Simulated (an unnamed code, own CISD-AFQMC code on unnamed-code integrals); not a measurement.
H3B2, SMILES `[BH-]B` (lower singlet) (charge -1, multiplicity 1). This singlet lies 0.78 eV below the relaxed triplet at the level frozen-core CCSD(T)/aug-cc-pVTZ // PBE0-D3(BJ)/def2-TZVPD (unnamed code).

Cartesian coordinates (Å):
```xyz
5

B      0.9275    -0.0929    -0.0246
B     -0.5895     0.0587     0.0160
H      2.1179    -0.2115    -0.0566
H     -1.1217     1.1430     0.1734
H     -1.3342    -0.8972    -0.1082
```
Charge -1, spin multiplicity 1.

Frozen-core energies in aug-cc-pVDZ from the unnamed code at a geometry from PBE0-D3(BJ)/def2-TZVPD; the HF reference has <S^2> = 0.00 and the T1 diagnostic is 0.022.

```
level                                                                             energy (Ha)  difference from CCSDT(Q) (mHa)
--------------------------------------------------------------------------------  -----------  ------------------------------
HF                                                                                  -51.01647                          237.83
MP2                                                                                 -51.21035                           43.95
CCSD                                                                                -51.24337                           10.93
CCSD(T)                                                                             -51.25256                            1.74
CCSDT                                                                               -51.25376                            0.54
phaseless AFQMC, CISD trial (own CISD-AFQMC code on the unnamed code integrals; ±0.25 mHa)    -51.25397                            0.33
CCSDT(Q)                                                                            -51.25430                            0.00
```
